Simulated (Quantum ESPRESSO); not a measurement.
# Al2Te2, 1 layer, stepped through biaxial strain, part 2 of 7

Aim: how the results for Al2Te2, 1 layer change with biaxial strain.

Quantum ESPRESSO 7.5; plane-wave DFT, PBE, GBRV ultrasoft pseudopotentials.

So far. Step 2 (Relaxing cell and ions of the reference):  The last row is no step: it is a fresh SCF in the final cell with a new plane-wave basis, -0 meV from the row before.

## 3. Relaxing the ions, -4 %

m0.relax.in

```
&control
  prefix = 'm0.relax'
  outdir = './out'
  pseudo_dir = './pseudo'
  nstep = 40
  forc_conv_thr = 0.0003
  calculation = 'relax'
  tstress = .true.
/
&system
  ibrav = 0
  nat = 4
  ntyp = 2
  ecutwfc = 50
  ecutrho = 250
  occupations = 'smearing'
  smearing = 'fd'
  degauss = 0.002
/
&electrons
  conv_thr = 1e-09
  mixing_beta = 0.4
  electron_maxstep = 120
  mixing_mode = 'plain'
/
&ions
/
ATOMIC_SPECIES
  Te  127.6000  te_pbe_v1.uspp.F.UPF
  Al  26.9815  al_pbe_v1.uspp.F.UPF
CELL_PARAMETERS angstrom
  3.94662386304000 0.00000000000000 0.00000000000000
  -1.97331193152000 3.41787652512000 0.00000000000000
  0.00000000000000 0.00000000000000 19.69683879100000
ATOMIC_POSITIONS crystal
  Te  0.333333333300 0.666666666700 0.369573593700
  Al  0.000000000000 0.000000000000 0.434755107100
  Al  0.000000000000 0.000000000000 0.565244892900
  Te  0.333333333300 0.666666666700 0.630426406300
K_POINTS automatic
  12 12 1 0 0 0
```

Launch:

```sh
$ OMP_NUM_THREADS=1 mpirun -n 4 pw.x -nk 4 -in m0.relax.in > m0.relax.out
```

The log of the run:

```text
[banner, memory and clock lines left out]
Program PWSCF v.7.5 starts
[citation notice left out]

[...]
Message from routine setup:
[...]
bravais-lattice index     =            0
     lattice parameter (alat)  =       7.4580  a.u.
     unit-cell volume          =    1792.9791 (a.u.)^3
     number of atoms/cell      =            4
     number of atomic types    =            2
     number of electrons       =        18.00
     number of Kohn-Sham states=           13
     kinetic-energy cutoff     =      50.0000  Ry
     charge density cutoff     =     250.0000  Ry
     scf convergence threshold =      1.0E-09
     mixing beta               =       0.4000
     number of iterations used =            8  plain     mixing
     energy convergence thresh.=      1.0E-04
     force convergence thresh. =      3.0E-04
     Exchange-correlation= SLA  PW   PBE  PBE
                           (   1   4   3   4   0   0   0)
     nstep                     =           40

[...]
PseudoPot. # 1 for Te read from file:
     ./pseudo/te_pbe_v1.uspp.F.UPF
     Pseudo is Ultrasoft + core correction, Zval =  6.0
     Generated by new atomic code, or converted to UPF format
     Using radial grid of  891 points,  5 beta functions with:
                l(1) =   0
                l(2) =   0
                l(3) =   1
                l(4) =   1
                l(5) =   2
     Q(r) pseudized with  6 coefficients,  rinner =    1.800   1.800   1.800
                                                       1.800   1.800

     PseudoPot. # 2 for Al read from file:
     ./pseudo/al_pbe_v1.uspp.F.UPF
     Pseudo is Ultrasoft + core correction, Zval =  3.0
     Generated by new atomic code, or converted to UPF format
     Using radial grid of  893 points,  3 beta functions with:
                l(1) =   0
                l(2) =   1
                l(3) =   2
     Q(r) pseudized with  8 coefficients,  rinner =    0.900   0.900   0.900
                                                       0.900   0.900

     atomic species   valence    mass     pseudopotential
     Te                6.00   127.60000     Te( 1.00)
     Al                3.00    26.98150     Al( 1.00)

     12 Sym. Ops. (no inversion) found

[...]
number of k points=    19  Fermi-Dirac smearing, width (Ry)=  0.0020
[...]
Dense  grid:   119737 G-vectors     FFT dimensions: (  40,  40, 192)

     Smooth grid:    85655 G-vectors     FFT dimensions: (  36,  36, 180)

     Initial potential from superposition of free atoms

     starting charge      17.9946, renormalised to      18.0000

     negative rho (up, down):  1.035E-04 0.000E+00
     Starting wfcs are   16 randomized atomic wfcs

     per-process dynamical memory:    81.9 Mb

     Self-consistent Calculation

     iteration #  1     ecut=    50.00 Ry     beta= 0.40
     Davidson diagonalization with overlap
     ethr =  1.00E-02,  avg # of iterations =  3.2

     Threshold (ethr) on eigenvalues was too large:
     Diagonalizing with lowered threshold

     Davidson diagonalization with overlap
     ethr =  3.46E-04,  avg # of iterations =  2.2

     negative rho (up, down):  7.796E-05 0.000E+00

     total energy              =     -66.51086059 Ry
     estimated scf accuracy    <       0.07093002 Ry

     iteration #  2     ecut=    50.00 Ry     beta= 0.40
[...]
negative rho (up, down):  7.505E-05 0.000E+00

[...]
total energy              =     -66.51200610 Ry
     estimated scf accuracy    <       0.02201483 Ry

     iteration #  3     ecut=    50.00 Ry     beta= 0.40
[...]
negative rho (up, down):  7.696E-05 0.000E+00

[...]
total energy              =     -66.51338221 Ry
     estimated scf accuracy    <       0.00678570 Ry

     iteration #  4     ecut=    50.00 Ry     beta= 0.40
[...]
negative rho (up, down):  8.002E-05 0.000E+00

[...]
total energy              =     -66.51408496 Ry
     estimated scf accuracy    <       0.00024067 Ry

     iteration #  5     ecut=    50.00 Ry     beta= 0.40
[...]
negative rho (up, down):  8.242E-05 0.000E+00

[...]
total energy              =     -66.51412158 Ry
     estimated scf accuracy    <       0.00005559 Ry

     iteration #  6     ecut=    50.00 Ry     beta= 0.40
[...]
negative rho (up, down):  8.563E-05 0.000E+00

[...]
total energy              =     -66.51413113 Ry
     estimated scf accuracy    <       0.00003863 Ry

[...]
iteration # 10     ecut=    50.00 Ry     beta= 0.40
[...]
negative rho (up, down):  8.702E-05 0.000E+00

[...]
total energy              =     -66.51414167 Ry
     estimated scf accuracy    <       0.00000006 Ry

     iteration # 11     ecut=    50.00 Ry     beta= 0.40
[...]
negative rho (up, down):  8.715E-05 0.000E+00

[...]
total energy              =     -66.51414167 Ry
     estimated scf accuracy    <          1.6E-09 Ry

     iteration # 12     ecut=    50.00 Ry     beta= 0.40
[...]
negative rho (up, down):  8.722E-05 0.000E+00

[...]
total energy              =     -66.51414168 Ry
     estimated scf accuracy    <          1.4E-09 Ry

     iteration # 13     ecut=    50.00 Ry     beta= 0.40
[...]
negative rho (up, down):  8.734E-05 0.000E+00

[...]
End of self-consistent calculation

          k = 0.0000 0.0000 0.0000 ( 10793 PWs)   bands (ev):

   -12.8028 -12.6746  -6.1169  -4.0884  -1.3066  -1.3066  -1.2219  -1.1939
    -1.1939   2.1342   2.3624   3.0650   3.0650

          k = 0.0000 0.0962 0.0000 ( 10769 PWs)   bands (ev):

   -12.7388 -12.6124  -6.0650  -4.0448  -1.9215  -1.7648  -1.4432  -1.3200
    -1.1363   2.5428   2.5461   3.1013   3.2404

[...]
the Fermi energy is    -0.0418 ev

!    total energy              =     -66.51414169 Ry
     estimated scf accuracy    <          1.6E-10 Ry
     smearing contrib. (-TS)   =      -0.00000000 Ry
     internal energy E=F+TS    =     -66.51414169 Ry

     The total energy is F=E-TS. E is the sum of the following terms:
     one-electron contribution =    -177.04647110 Ry
[...]
atom    2 type  2   force =     0.00000000    0.00000000    0.02153366
     atom    3 type  2   force =    -0.00000000   -0.00000000   -0.02153366
     atom    4 type  1   force =     0.00000000    0.00000000    0.02269194

     Total force =     0.044241     Total SCF correction =     0.000030

     Computing stress (Cartesian axis) and pressure

     negative rho (up, down):  8.734E-05 0.000E+00
          total   stress  (Ry/bohr**3)                   (kbar)     P=       19.36
   0.00016514   0.00000000   0.00000000           24.29        0.00        0.00
   0.00000000   0.00016514   0.00000000            0.00       24.29        0.00
   0.00000000  -0.00000000   0.00006448            0.00       -0.00        9.49

     BFGS Geometry Optimization
     Energy error            =      2.0E-03 Ry
     Gradient error          =      2.3E-02 Ry/Bohr

     number of scf cycles    =   1
     number of bfgs steps    =   0

     energy             new  =     -66.5141416924 Ry

     new trust radius        =       0.0226919421 bohr
     new conv_thr            =       0.0000000010 Ry

ATOMIC_POSITIONS (crystal)
Te               0.3333333333        0.6666666667        0.3689639497
Al               0.0000000000        0.0000000000        0.4353336326
Al              -0.0000000000       -0.0000000000        0.5646663674
Te               0.3333333333        0.6666666667        0.6310360503

[...]
NEW-OLD atomic charge density approx. for the potential

     negative rho (up, down):  9.965E-05 0.000E+00

     per-process dynamical memory:   102.9 Mb

[...]
!    total energy              =     -66.51568754 Ry
[...]
Total force =     0.026181     Total SCF correction =     0.000004
[...]
number of bfgs steps    =   1
[...]
energy             new  =     -66.5156875426 Ry
[...]
new trust radius        =       0.0249611363 bohr
[...]
!    total energy              =     -66.51646180 Ry
[...]
Total force =     0.013466     Total SCF correction =     0.000015
[...]
number of bfgs steps    =   2
[...]
energy             new  =     -66.5164618000 Ry
[...]
new trust radius        =       0.0263810150 bohr
[...]
!    total energy              =     -66.51678251 Ry
[...]
Total force =     0.011802     Total SCF correction =     0.000005
[...]
number of bfgs steps    =   3
[...]
energy             new  =     -66.5167825131 Ry
[...]
new trust radius        =       0.0200060776 bohr
[...]
!    total energy              =     -66.51697672 Ry
[...]
Total force =     0.012007     Total SCF correction =     0.000003
[...]
number of bfgs steps    =   4
[...]
energy             new  =     -66.5169767165 Ry
[...]
new trust radius        =       0.0220066854 bohr
[...]
!    total energy              =     -66.51719147 Ry
[...]
Total force =     0.009975     Total SCF correction =     0.000002
[...]
number of bfgs steps    =   5
[...]
energy             new  =     -66.5171914727 Ry
[...]
new trust radius        =       0.0298969409 bohr
[...]
!    total energy              =     -66.51738038 Ry
[...]
Total force =     0.003899     Total SCF correction =     0.000006
[...]
number of bfgs steps    =   6
[...]
energy             new  =     -66.5173803758 Ry
[...]
new trust radius        =       0.0052632426 bohr
[...]
!    total energy              =     -66.51739554 Ry
[...]
Total force =     0.001172     Total SCF correction =     0.000007
[...]
number of bfgs steps    =   7
[...]
energy             new  =     -66.5173955416 Ry
[...]
new trust radius        =       0.0016526158 bohr
[...]
Self-consistent Calculation

     iteration #  1     ecut=    50.00 Ry     beta= 0.40
     Davidson diagonalization with overlap
     ethr =  1.00E-06,  avg # of iterations =  2.0

     Threshold (ethr) on eigenvalues was too large:
     Diagonalizing with lowered threshold

     Davidson diagonalization with overlap
     ethr =  1.72E-09,  avg # of iterations =  4.0

     negative rho (up, down):  8.446E-05 0.000E+00

     total energy              =     -66.51739711 Ry
     estimated scf accuracy    <       0.00000029 Ry

[...]
iteration #  7     ecut=    50.00 Ry     beta= 0.40
[...]
negative rho (up, down):  8.453E-05 0.000E+00

[...]
End of self-consistent calculation

          k = 0.0000 0.0000 0.0000 ( 10793 PWs)   bands (ev):

   -12.6231 -12.5091  -6.1864  -4.1628  -1.3986  -1.0830  -1.0830  -0.9813
    -0.9813   2.1333   2.5160   3.1517   3.1517

          k = 0.0000 0.0962 0.0000 ( 10769 PWs)   bands (ev):

   -12.5598 -12.4475  -6.1334  -4.1181  -1.7274  -1.5556  -1.2868  -1.2194
    -1.1071   2.5033   2.6483   3.2045   3.3034

[...]
the Fermi energy is    -0.0371 ev

!    total energy              =     -66.51739717 Ry
     estimated scf accuracy    <          4.8E-12 Ry
     smearing contrib. (-TS)   =      -0.00000000 Ry
     internal energy E=F+TS    =     -66.51739717 Ry

     The total energy is F=E-TS. E is the sum of the following terms:
     one-electron contribution =    -171.20933832 Ry
     hartree contribution      =      89.64479264 Ry
     xc contribution           =     -37.41773554 Ry
     ewald contribution        =      52.46488405 Ry

     convergence has been achieved in   7 iterations

     negative rho (up, down):  8.453E-05 0.000E+00

     Forces acting on atoms (cartesian axes, Ry/au):

     atom    1 type  1   force =    -0.00000000   -0.00000000    0.00004864
     atom    2 type  2   force =     0.00000000    0.00000000   -0.00001320
     atom    3 type  2   force =    -0.00000000   -0.00000000    0.00001320
     atom    4 type  1   force =     0.00000000    0.00000000   -0.00004864

     Total force =     0.000071     Total SCF correction =     0.000003

     Computing stress (Cartesian axis) and pressure

     negative rho (up, down):  8.453E-05 0.000E+00
          total   stress  (Ry/bohr**3)                   (kbar)     P=       11.53
   0.00011775  -0.00000000   0.00000000           17.32       -0.00        0.00
  -0.00000000   0.00011775  -0.00000000           -0.00       17.32       -0.00
   0.00000000  -0.00000000  -0.00000027            0.00       -0.00       -0.04

     Energy error            =      1.6E-06 Ry
     Gradient error          =      4.9E-05 Ry/Bohr

     bfgs converged in   9 scf cycles and   8 bfgs steps
     (criteria: energy <  1.0E-04 Ry, force <  3.0E-04 Ry/Bohr)

     End of BFGS Geometry Optimization

     Final energy             =     -66.5173971674 Ry

     File ./out/m0.relax.bfgs deleted, as requested
Begin final coordinates

ATOMIC_POSITIONS (crystal)
Te               0.3333333333        0.6666666667        0.3656671476
Al              -0.0000000000       -0.0000000000        0.4347209265
Al              -0.0000000000       -0.0000000000        0.5652790735
Te               0.3333333333        0.6666666667        0.6343328524
End final coordinates

[...]
```

Run time: 2.5 min. Hardware: 4 MPI ranks of Arm Neoverse V1, shared host; peak memory 0.63 GiB; 9.8 min of CPU time.

Step by step:

```csv
step,energy less that of the first step (eV),largest force (eV/Å)
1,0.0000,0.5834
2,-0.0210,0.4068
3,-0.0316,0.2444
4,-0.0359,0.1819
5,-0.0386,0.2125
6,-0.0415,0.1813
7,-0.0441,0.0651
8,-0.0443,0.0175
9,-0.0443,0.0013
```

The atoms that moved most (Å):

```csv
atom,dx,dy,dz,length
Te4,0.000,0.000,0.077,0.077
Te1,0.000,0.000,-0.077,0.077
```

The relaxation lowers the energy by 11 meV an atom.

Read from the output:

- free energy: -905.0153 eV
- Fermi energy: -0.0371 eV

(Part 2 of 7 ends here.)

[Logs are printed without paths, hosts, clocks, repeated set-up lines and the standing remarks that a program may print on its own settings, such as how far it seeks lower states.]

[Hosts, paths, dates, database ids (printed as entryN), source tags and the programs' standing remarks are cut or masked in the printed files.]

[Maps of the electrostatic potential energy from the unnamed code leave out the sawtooth potential of an applied field or a dipole correction, so their vacuum need not be flat; planar profiles and work functions include it.]
